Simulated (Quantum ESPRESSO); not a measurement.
# Collinear magnetic orders of CrRh3 with Quantum ESPRESSO, part 2 of 2

Does CrRh3 prefer parallel or opposed moments, or none?

Quantum ESPRESSO 7.5; PBE; plane waves with GBRV 1.5 PBE potentials, no spin-orbit coupling.

So far, absolute magnetization (μB): step 2 (start 1: ferro +) 2.83.

## (3) Run 2 (antiferro q=(0,0,1/2) +−)

The cell is doubled to 8 atoms to hold this order. The wavevector q is in fractions of the reciprocal vectors of the crystal's primitive cell, as the cells of these inputs are built from it; moments change sign between cells as cos(2π q·R).

Input file pw.py:

```python
from ase import Atoms
from ase.calculators.espresso import Espresso, EspressoProfile

atoms = Atoms(['Cr', 'Cr', 'Rh', 'Rh', 'Rh', 'Rh', 'Rh', 'Rh'],
    cell=[[3.79055306, 0.0, 0.0],
         [0.0, 3.79055306, 0.0],
         [0.0, 0.0, 7.58110613]],
    scaled_positions=[[0.0, 0.0, 0.0],
         [0.0, 0.0, 0.5],
         [0.0, 0.5, 0.25],
         [0.0, 0.5, 0.75],
         [0.5, 0.5, 0.0],
         [0.5, 0.5, 0.5],
         [0.5, 0.0, 0.25],
         [0.5, 0.0, 0.75]],
    pbc=True,
    magmoms=[2.5, -2.5, 0.0, 0.0, 0.0, 0.0, 0.0, 0.0])
input_data = {
    'control': {'calculation': 'scf', 'prefix': 'pwscf', 'outdir': './tmp', 'disk_io': 'nowf'},
    'system': {'ecutwfc': 40.0, 'ecutrho': 280.0, 'nbnd': 73, 'occupations': 'smearing', 'smearing': 'fd', 'degauss': 0.00367493, 'nspin': 2},
    'electrons': {'conv_thr': 1.6e-08, 'electron_maxstep': 150, 'mixing_beta': 0.3},
}
atoms.calc = Espresso(
    profile=EspressoProfile(command='mpirun -n 2 pw.x -nk 2', pseudo_dir='pseudo'),
    pseudopotentials={'Cr': 'cr_pbe_v1.5.uspp.F.UPF', 'Rh': 'rh_pbe_v1.4.uspp.F.UPF'},
    input_data=input_data,
    kpts=(8, 8, 4),
    koffset=(0, 0, 0))
atoms.get_potential_energy()
energy = atoms.calc.results['free_energy']
print(f'free energy: {energy:.6f} eV')
print('site moments (muB):', atoms.get_magnetic_moments().round(3))
```

Input file espresso.pwi:

```
&CONTROL
   calculation      = 'scf'
   outdir           = './tmp'
   prefix           = 'pwscf'
   disk_io          = 'nowf'
   pseudo_dir       = 'pseudo'
/
&SYSTEM
   nbnd             = 73
   ecutwfc          = 40.0
   ecutrho          = 280.0
   occupations      = 'smearing'
   degauss          = 0.00367493
   smearing         = 'fd'
   nspin            = 2
   starting_magnetization(1) = 2.5
   starting_magnetization(2) = -2.5
   starting_magnetization(3) = 0.0
   ntyp             = 3
   nat              = 8
   ibrav            = 0
/
&ELECTRONS
   electron_maxstep = 150
   conv_thr         = 1.6e-08
   mixing_beta      = 0.3
/
&IONS
/
&CELL
/
&FCP
/
&RISM
/
ATOMIC_SPECIES
Cr  51.9961 cr_pbe_v1.5.uspp.F.UPF
Cr1 51.9961 cr_pbe_v1.5.uspp.F.UPF
Rh  102.9055 rh_pbe_v1.4.uspp.F.UPF

K_POINTS automatic
8 8 4  0 0 0

CELL_PARAMETERS angstrom
3.79055306000000 0.00000000000000 0.00000000000000
0.00000000000000 3.79055306000000 0.00000000000000
0.00000000000000 0.00000000000000 7.58110613000000

ATOMIC_POSITIONS angstrom
Cr  0.0000000000 0.0000000000 0.0000000000  
Cr1 0.0000000000 0.0000000000 3.7905530650  
Rh  0.0000000000 1.8952765300 1.8952765325  
Rh  0.0000000000 1.8952765300 5.6858295975  
Rh  1.8952765300 1.8952765300 0.0000000000  
Rh  1.8952765300 1.8952765300 3.7905530650  
Rh  1.8952765300 0.0000000000 1.8952765325  
Rh  1.8952765300 0.0000000000 5.6858295975
```

Run with:

```console
OMP_NUM_THREADS=1 python3 pw.py > pw.log
```

Log:

```text
[banner, memory and clock lines left out]
free energy: -18752.206077 eV
site moments (muB): [ 1.807 -1.807 -0.    -0.    -0.025  0.025 -0.    -0.   ]

--- espresso.pwo ---
Program PWSCF v.7.5 starts

Warning: card &CELL ignored
Warning: card &FCP ignored
Warning: card &RISM ignored

     Message from routine setup:
     using ibrav=0 with symmetry is DISCOURAGED, use correct ibrav instead

     bravais-lattice index     =            0
     lattice parameter (alat)  =       7.1631  a.u.
     unit-cell volume          =     735.0795 (a.u.)^3
     number of atoms/cell      =            8
     number of atomic types    =            3
     number of electrons       =       118.00
     number of Kohn-Sham states=           73
     kinetic-energy cutoff     =      40.0000  Ry
     charge density cutoff     =     280.0000  Ry
     scf convergence threshold =      1.6E-08
     mixing beta               =       0.3000
     number of iterations used =            8  plain     mixing
     Exchange-correlation=  SLA  PW   PBX  PBC
                           (   1   4   3   4   0   0   0)

     celldm(1)=   7.163107  celldm(2)=   0.000000  celldm(3)=   0.000000
     celldm(4)=   0.000000  celldm(5)=   0.000000  celldm(6)=   0.000000

     crystal axes: (cart. coord. in units of alat)
               a(1) = (   1.000000   0.000000   0.000000 )
               a(2) = (   0.000000   1.000000   0.000000 )
               a(3) = (   0.000000   0.000000   2.000000 )

     reciprocal axes: (cart. coord. in units 2 pi/alat)
               b(1) = (  1.000000  0.000000  0.000000 )
               b(2) = (  0.000000  1.000000  0.000000 )
               b(3) = (  0.000000  0.000000  0.500000 )

     PseudoPot. # 1 for Cr read from file:
     cr_pbe_v1.5.uspp.F.UPF
     Pseudo is Ultrasoft + core correction, Zval = 14.0

     PseudoPot. # 2 for Cr read from file:
     cr_pbe_v1.5.uspp.F.UPF
     Pseudo is Ultrasoft + core correction, Zval = 14.0

     PseudoPot. # 3 for Rh read from file:
     rh_pbe_v1.4.uspp.F.UPF
     Pseudo is Ultrasoft + core correction, Zval = 15.0

     atomic species   valence    mass     pseudopotential
     Cr               14.00    51.99610     Cr( 1.00)
     Cr1              14.00    51.99610     Cr( 1.00)
     Rh               15.00   102.90550     Rh( 1.00)

     Starting magnetic structure
     atomic species   magnetization
     Cr              0.179
     Cr1            -0.179
     Rh              0.000

     16 Sym. Ops., with inversion, found

   Cartesian axes

     site n.     atom                  positions (alat units)
         1        Cr     tau(   1) = (   0.0000000   0.0000000   0.0000000  )
         2        Cr1    tau(   2) = (   0.0000000   0.0000000   1.0000000  )
         3        Rh     tau(   3) = (   0.0000000   0.5000000   0.5000000  )
         4        Rh     tau(   4) = (   0.0000000   0.5000000   1.5000000  )
         5        Rh     tau(   5) = (   0.5000000   0.5000000   0.0000000  )
         6        Rh     tau(   6) = (   0.5000000   0.5000000   1.0000000  )
         7        Rh     tau(   7) = (   0.5000000   0.0000000   0.5000000  )
         8        Rh     tau(   8) = (   0.5000000   0.0000000   1.5000000  )

     number of k points=    45  Fermi-Dirac smearing, width (Ry)=  0.0037
                       cart. coord. in units 2pi/alat
        k(    1) = (   0.0000000   0.0000000   0.0000000), wk =   0.0039062
        k(    2) = (   0.0000000   0.0000000   0.1250000), wk =   0.0078125
        k(    3) = (   0.0000000   0.0000000  -0.2500000), wk =   0.0039062
        k(    4) = (   0.0000000   0.1250000   0.0000000), wk =   0.0156250
        k(    5) = (   0.0000000   0.1250000   0.1250000), wk =   0.0312500
        [... 40 further k-points ...]

     Dense  grid:    58069 G-vectors     FFT dimensions: (  40,  40,  80)

     Smooth grid:    25089 G-vectors     FFT dimensions: (  30,  30,  60)

     Check: negative core charge=   -0.000002
     Generating pointlists ...
     new r_m :   0.2917 (alat units)  2.0893 (a.u.) for type    1
     new r_m :   0.2917 (alat units)  2.0893 (a.u.) for type    2
     new r_m :   0.2917 (alat units)  2.0893 (a.u.) for type    3

     Initial potential from superposition of free atoms

     starting charge     112.9994, renormalised to     118.0000

     negative rho (up, down):  1.823E-01 1.823E-01
     Starting wfcs are   92 randomized atomic wfcs

     Self-consistent Calculation

     iteration #  1     ecut=    40.00 Ry     beta= 0.30
     Davidson diagonalization with overlap
     ethr =  1.00E-02,  avg # of iterations =  2.0

     negative rho (up, down):  1.882E-01 1.882E-01

     total energy              =   -1375.43438640 Ry
     estimated scf accuracy    <      11.52419806 Ry

     total magnetization       =     0.00 Bohr mag/cell
     absolute magnetization    =     3.58 Bohr mag/cell

     iteration #  2     ecut=    40.00 Ry     beta= 0.30
     Davidson diagonalization with overlap
     ethr =  9.77E-03,  avg # of iterations =  2.1

     negative rho (up, down):  1.863E-01 1.863E-01

     total energy              =   -1377.00293352 Ry
     estimated scf accuracy    <      23.12353843 Ry

     total magnetization       =     0.00 Bohr mag/cell
     absolute magnetization    =     0.31 Bohr mag/cell

     [... further iterations left out ...]

     iteration # 22     ecut=    40.00 Ry     beta= 0.30
     Davidson diagonalization with overlap
     ethr =  3.48E-11,  avg # of iterations =  2.1

     negative rho (up, down):  1.870E-01 1.870E-01

     total energy              =   -1378.26184585 Ry
     estimated scf accuracy    <       0.00000006 Ry

     total magnetization       =     0.00 Bohr mag/cell
     absolute magnetization    =     4.25 Bohr mag/cell

     iteration # 23     ecut=    40.00 Ry     beta= 0.30
     Davidson diagonalization with overlap
     ethr =  3.48E-11,  avg # of iterations =  1.3

     negative rho (up, down):  1.870E-01 1.870E-01

     Magnetic moment per site  (integrated on atomic sphere of radius R)
     atom   1 (R=0.292)  charge= 12.5030  magn=  1.8074
     atom   2 (R=0.292)  charge= 12.5030  magn= -1.8066
     atom   3 (R=0.292)  charge= 13.2135  magn= -0.0001
     atom   4 (R=0.292)  charge= 13.2135  magn= -0.0001
     atom   5 (R=0.292)  charge= 13.2155  magn= -0.0247
     atom   6 (R=0.292)  charge= 13.2155  magn=  0.0246
     atom   7 (R=0.292)  charge= 13.2135  magn= -0.0001
     atom   8 (R=0.292)  charge= 13.2135  magn= -0.0001

     End of self-consistent calculation

     [... lines left out ...]
     the Fermi energy is    20.2265 ev

!    total energy              =   -1378.26184586 Ry
     estimated scf accuracy    <          4.0E-09 Ry
     smearing contrib. (-TS)   =      -0.00559569 Ry
     internal energy E=F+TS    =   -1378.25625017 Ry

     The total energy is F=E-TS. E is the sum of the following terms:
     one-electron contribution =    -268.49088512 Ry
     hartree contribution      =     229.37187676 Ry
     xc contribution           =    -224.63002593 Ry
     ewald contribution        =   -1114.50721589 Ry

     total magnetization       =     0.00 Bohr mag/cell
     absolute magnetization    =     4.25 Bohr mag/cell

     convergence has been achieved in  23 iterations
```

The job ended after 6.6 min (2 MPI ranks of Arm Neoverse V2, shared host; peak memory 0.85 GiB; 13 min of CPU time).

Spin moment in the atom's sphere by atom:

```csv
atom,spin moment in the atom's sphere (μB)
Cr1,1.81
Cr2,-1.81
Rh3,0.00
Rh4,0.00
Rh5,-0.02
Rh6,0.02
Rh7,0.00
Rh8,0.00
```

This step gave:

| Quantity | Value |
| --- | --- |
| smearing term TS | 0.07613 eV |
| magnetization | 0 μB |
| absolute magnetization | 4.249 μB |
| final state | antiferromagnetic |

## (4) Run 3, typed as antiferro q=(1/2,1/2,1/2) +−

The cell is doubled to 8 atoms to hold this order.

pw.py, as its differences from that of step 3:

```diff
@@ -4,13 +4,13 @@
 atoms = Atoms(['Cr', 'Cr', 'Rh', 'Rh', 'Rh', 'Rh', 'Rh', 'Rh'],
-    cell=[[3.79055306, 0.0, 0.0],
-         [0.0, 3.79055306, 0.0],
-         [0.0, 0.0, 7.58110613]],
+    cell=[[7.58110613, 0.0, 0.0],
+         [3.79055306, 3.79055306, 0.0],
+         [3.79055306, 0.0, 3.79055306]],
     scaled_positions=[[0.0, 0.0, 0.0],
+         [0.5, 0.0, 0.0],
+         [0.5, 0.5, 0.5],
+         [0.0, 0.5, 0.5],
+         [0.0, 0.5, 0.0],
+         [0.5, 0.5, 0.0],
          [0.0, 0.0, 0.5],
-         [0.0, 0.5, 0.25],
-         [0.0, 0.5, 0.75],
-         [0.5, 0.5, 0.0],
-         [0.5, 0.5, 0.5],
-         [0.5, 0.0, 0.25],
-         [0.5, 0.0, 0.75]],
+         [0.5, 0.0, 0.5]],
     pbc=True,
@@ -26,3 +26,3 @@
     input_data=input_data,
-    kpts=(8, 8, 4),
+    kpts=(4, 8, 8),
     koffset=(0, 0, 0))
```

Run with:

```console
OMP_NUM_THREADS=1 python3 pw.py > pw.log
```

Log:

```text
     [... lines left out ...]
free energy: -18752.374660 eV
site moments (muB): [ 2.156 -2.155 -0.    -0.    -0.    -0.    -0.    -0.   ]
--- espresso.pwo ---
Program PWSCF v.7.5 starts
     [... lines left out ...]
     number of atoms/cell      =            8
     [... lines left out ...]
     number of electrons       =       118.00
     number of Kohn-Sham states=           73
     kinetic-energy cutoff     =      40.0000  Ry
     charge density cutoff     =     280.0000  Ry
     scf convergence threshold =      1.6E-08
     [... lines left out ...]
     48 Sym. Ops., with inversion, found
     [... lines left out ...]
     number of k points=    19  Fermi-Dirac smearing, width (Ry)=  0.0037
     [... lines left out ...]
     iteration # 22     ecut=    40.00 Ry     beta= 0.30
     [... lines left out ...]
     Magnetic moment per site  (integrated on atomic sphere of radius R)
     atom   1 (R=0.146)  charge= 12.5061  magn=  2.1556
     atom   2 (R=0.146)  charge= 12.5061  magn= -2.1554
     atom   3 (R=0.146)  charge= 13.2178  magn= -0.0000
     atom   4 (R=0.146)  charge= 13.2178  magn= -0.0000
     atom   5 (R=0.146)  charge= 13.2178  magn= -0.0000
     atom   6 (R=0.146)  charge= 13.2178  magn= -0.0000
     atom   7 (R=0.146)  charge= 13.2178  magn= -0.0000
     atom   8 (R=0.146)  charge= 13.2178  magn= -0.0000
     [... lines left out ...]
     the Fermi energy is    20.2109 ev
!    total energy              =   -1378.27423642 Ry
     estimated scf accuracy    <          4.3E-09 Ry
     smearing contrib. (-TS)   =      -0.00471666 Ry
     [... lines left out ...]
     total magnetization       =     0.00 Bohr mag/cell
     absolute magnetization    =     5.25 Bohr mag/cell
     convergence has been achieved in  22 iterations
```

Wall time 4.3 min (2 MPI ranks); peak memory 0.7 GiB; 8.5 min of CPU time.

Spin moment in the atom's sphere by atom:

| atom | spin moment in the atom's sphere (μB) |
| --- | --- |
| Cr1 | 2.16 |
| Cr2 | -2.16 |
| Rh3 | 0.00 |
| Rh4 | 0.00 |
| Rh5 | 0.00 |
| Rh6 | 0.00 |
| Rh7 | 0.00 |
| Rh8 | 0.00 |

Read from the output:

```yaml
smearing_term_ts: 0.06417 eV
magnetization: 0 μB
absolute_magnetization: 5.251 μB
final_state: antiferromagnetic
```

## (5) Run 4 (antiferro q=(0,1/2,1/2) +−)

This order needs a doubled cell of 8 atoms.

pw.py, as its differences from that of step 4:

```diff
@@ -4,13 +4,13 @@
 atoms = Atoms(['Cr', 'Cr', 'Rh', 'Rh', 'Rh', 'Rh', 'Rh', 'Rh'],
-    cell=[[7.58110613, 0.0, 0.0],
-         [3.79055306, 3.79055306, 0.0],
-         [3.79055306, 0.0, 3.79055306]],
+    cell=[[3.79055306, 0.0, 0.0],
+         [0.0, 7.58110613, 0.0],
+         [0.0, 3.79055306, 3.79055306]],
     scaled_positions=[[0.0, 0.0, 0.0],
-         [0.5, 0.0, 0.0],
-         [0.5, 0.5, 0.5],
+         [0.0, 0.5, 0.0],
+         [0.0, 0.0, 0.5],
          [0.0, 0.5, 0.5],
-         [0.0, 0.5, 0.0],
-         [0.5, 0.5, 0.0],
-         [0.0, 0.0, 0.5],
-         [0.5, 0.0, 0.5]],
+         [0.5, 0.25, 0.0],
+         [0.5, 0.75, 0.0],
+         [0.5, 0.75, 0.5],
+         [0.5, 0.25, 0.5]],
     pbc=True,
@@ -26,3 +26,3 @@
     input_data=input_data,
-    kpts=(4, 8, 8),
+    kpts=(8, 4, 8),
     koffset=(0, 0, 0))
```

Run with:

```console
OMP_NUM_THREADS=1 python3 pw.py > pw.log
```

Log:

```text
     [... lines left out ...]
free energy: -18752.115799 eV
site moments (muB): [ 1.745 -1.745 -0.    -0.    -0.    -0.    -0.    -0.   ]
--- espresso.pwo ---
Program PWSCF v.7.5 starts
     [... lines left out ...]
     number of atoms/cell      =            8
     [... lines left out ...]
     number of electrons       =       118.00
     number of Kohn-Sham states=           73
     kinetic-energy cutoff     =      40.0000  Ry
     charge density cutoff     =     280.0000  Ry
     scf convergence threshold =      1.6E-08
     [... lines left out ...]
     16 Sym. Ops., with inversion, found
     [... lines left out ...]
     number of k points=    45  Fermi-Dirac smearing, width (Ry)=  0.0037
     [... lines left out ...]
     iteration # 21     ecut=    40.00 Ry     beta= 0.30
     [... lines left out ...]
     Magnetic moment per site  (integrated on atomic sphere of radius R)
     atom   1 (R=0.292)  charge= 12.5039  magn=  1.7447
     atom   2 (R=0.292)  charge= 12.5039  magn= -1.7446
     atom   3 (R=0.292)  charge= 13.2121  magn= -0.0000
     atom   4 (R=0.292)  charge= 13.2121  magn= -0.0000
     atom   5 (R=0.292)  charge= 13.2156  magn= -0.0000
     atom   6 (R=0.292)  charge= 13.2156  magn= -0.0000
     atom   7 (R=0.292)  charge= 13.2156  magn= -0.0000
     atom   8 (R=0.292)  charge= 13.2156  magn= -0.0000
     [... lines left out ...]
     the Fermi energy is    20.2234 ev
!    total energy              =   -1378.25521055 Ry
     estimated scf accuracy    <       0.00000001 Ry
     smearing contrib. (-TS)   =      -0.00655071 Ry
     [... lines left out ...]
     total magnetization       =     0.00 Bohr mag/cell
     absolute magnetization    =     4.01 Bohr mag/cell
     convergence has been achieved in  21 iterations
```

Wall time 7.3 min (2 MPI ranks); peak memory 0.84 GiB.

This step gave:

| Quantity | Value |
| --- | --- |
| smearing term TS | 0.08913 eV |
| magnetization | 0 μB |
| absolute magnetization | 4.012 μB |
| final state | antiferromagnetic |
| largest moment | 1.745 μB |

## (6) Run 5, typed as no spin polarisation

Input file pw.py:

```python
from ase import Atoms
from ase.calculators.espresso import Espresso, EspressoProfile

atoms = Atoms(['Cr', 'Rh', 'Rh', 'Rh'],
    cell=[[3.79055306, 0.0, 0.0],
         [0.0, 3.79055306, 0.0],
         [0.0, 0.0, 3.79055306]],
    scaled_positions=[[0.0, 0.0, 0.0],
         [0.0, 0.5, 0.5],
         [0.5, 0.5, 0.0],
         [0.5, 0.0, 0.5]],
    pbc=True)
input_data = {
    'control': {'calculation': 'scf', 'prefix': 'pwscf', 'outdir': './tmp', 'disk_io': 'nowf'},
    'system': {'ecutwfc': 40.0, 'ecutrho': 280.0, 'nbnd': 39, 'occupations': 'smearing', 'smearing': 'fd', 'degauss': 0.00367493},
    'electrons': {'conv_thr': 8e-09, 'electron_maxstep': 150, 'mixing_beta': 0.3},
}
atoms.calc = Espresso(
    profile=EspressoProfile(command='mpirun -n 2 pw.x -nk 2', pseudo_dir='pseudo'),
    pseudopotentials={'Cr': 'cr_pbe_v1.5.uspp.F.UPF', 'Rh': 'rh_pbe_v1.4.uspp.F.UPF'},
    input_data=input_data,
    kpts=(8, 8, 8),
    koffset=(0, 0, 0))
atoms.get_potential_energy()
energy = atoms.calc.results['free_energy']
print(f'free energy: {energy:.6f} eV')
```

Run with:

```console
OMP_NUM_THREADS=1 python3 pw.py > pw.log
```

Log:

```text
     [... lines left out ...]
free energy: -9375.958835 eV
--- espresso.pwo ---
Program PWSCF v.7.5 starts
     [... lines left out ...]
     number of atoms/cell      =            4
     [... lines left out ...]
     number of electrons       =        59.00
     number of Kohn-Sham states=           39
     kinetic-energy cutoff     =      40.0000  Ry
     charge density cutoff     =     280.0000  Ry
     scf convergence threshold =      8.0E-09
     [... lines left out ...]
     48 Sym. Ops., with inversion, found
     [... lines left out ...]
     number of k points=    35  Fermi-Dirac smearing, width (Ry)=  0.0037
     [... lines left out ...]
     iteration # 19     ecut=    40.00 Ry     beta= 0.30
     [... lines left out ...]
     the Fermi energy is    20.2980 ev
!    total energy              =    -689.12032412 Ry
     estimated scf accuracy    <          4.4E-10 Ry
     smearing contrib. (-TS)   =      -0.00369951 Ry
     [... lines left out ...]
     convergence has been achieved in  19 iterations
```

It took 32 s on 2 MPI ranks; peak memory 0.25 GiB; 64 s of CPU time.

Numbers from this step:

```yaml
smearing_term_ts: 0.05033 eV
final_state: non-magnetic (no spin polarisation)
```

## (7) The states side by side

An order is kept where moments of 0.15 μB or more survive with the typed signs; meshes match where a doubled cell samples the same k points as the first cell.

Ferrimagnetic means that a moment over 0.15 μB on a transition or rare-earth metal, induced ones included, opposes the net moment. Orders:

```csv
start,final state,typed order kept,energy over the lowest (meV a seeded atom),largest site moment (μB),net moment (μB a cell of the first run),mesh matched,CPU time (s)
ferro +,ferrimagnetic,yes,0,1.958,1.336,yes,112.3
"antiferro q=(0,0,1/2) +-",antiferromagnetic,yes,85.01,1.807,0,yes,786.2
"antiferro q=(1/2,1/2,1/2) +-",antiferromagnetic,yes,0.7181,2.156,0,yes,510
"antiferro q=(0,1/2,1/2) +-",antiferromagnetic,yes,130.1,1.745,0,yes,878
no spin polarisation,non-magnetic,-,229.2,0,0,yes,63.62
```

## (8) Results

```yaml
lowest_state_found: ferrimagnetic (from ferro +)
largest_site_moment: 1.96 μB
next_state_with_moments: antiferromagnetic, 0.718 meV a seeded atom higher
state_without_moments: 229 meV a seeded atom higher
```

What this shows: The two lowest states lie so close that the mesh, the smearing, the functional or spin–orbit coupling could swap them. This is the lowest of 5 collinear or spinless starts, no proof of the ground state.

[Logs and program files are shortened in this print: banners, set-up blocks, solver, clock and traceback lines can be left out without a mark of their own.]

[Logs are printed without paths, hosts, clocks, repeated set-up lines and the standing remarks that a program may print on its own settings, such as how far it seeks lower states.]

[Hosts, paths, dates, database ids (printed as entryN), source tags and the programs' standing remarks are cut or masked in the printed files.]

[Where a cell is said to come from a database of computed structures, the database is the Materials Project.]
